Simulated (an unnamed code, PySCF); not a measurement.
Here is a job for the unnamed code.
Input for the unnamed code:
```yaml
crystal:
  periodic: [false, false, false]
  atoms:
    - {symbol: C, position_ang: [1.91385627, -0.12087547, -0.14067622]}
    - {symbol: C, position_ang: [0.60381123, 0.52436598, -0.00077401]}
    - {symbol: C, position_ang: [-0.56157971, -0.50769357, -0.00198513]}
    - {symbol: O, position_ang: [-1.80806189, 0.09440323, 0.22006983]}
    - {symbol: H, position_ang: [2.37610994, -0.59093524, 0.70509010]}
    - {symbol: H, position_ang: [2.34317710, -0.28478900, -1.10961007]}
    - {symbol: H, position_ang: [0.53703291, 1.06628308, 0.94684874]}
    - {symbol: H, position_ang: [0.42814253, 1.22470035, -0.82289626]}
    - {symbol: H, position_ang: [-0.55334707, -1.05923986, -0.95218419]}
    - {symbol: H, position_ang: [-0.42328940, -1.21683942, 0.81617148]}
    - {symbol: H, position_ang: [-1.97985779, 0.73081272, -0.48336624]}
basis:
  gaussian:
    orbitals: STO-3G
magnetization: {spin_polarized: true, initial_magnetization: 1}
correlation: {method: ccsd_t, electrons: outside_noble_gas}
accuracy: high
```

**Question.** Write the same job for PySCF.

**Answer.** This is not unique; one that fits is 
```python
from pyscf import gto, scf, cc

mol = gto.M(
    atom='''
C     1.91385627   -0.12087547   -0.14067622
C     0.60381123    0.52436598   -0.00077401
C    -0.56157971   -0.50769357   -0.00198513
O    -1.80806189    0.09440323    0.22006983
H     2.37610994   -0.59093524    0.70509010
H     2.34317710   -0.28478900   -1.10961007
H     0.53703291    1.06628308    0.94684874
H     0.42814253    1.22470035   -0.82289626
H    -0.55334707   -1.05923986   -0.95218419
H    -0.42328940   -1.21683942    0.81617148
H    -1.97985779    0.73081272   -0.48336624
''',
    basis='sto-3g',
    spin=1,
    verbose=3,
)

mf = scf.UHF(mol)
mf.kernel()

mycc = cc.CCSD(mf, frozen=4)
mycc.kernel()
et = mycc.ccsd_t()
print('E(CCSD(T)) = %.10f' % (mycc.e_tot + et))
```

Both were run: the unnamed code gave -190.295253 Eh and PySCF -190.295253 Eh, 0.000 mEh apart.
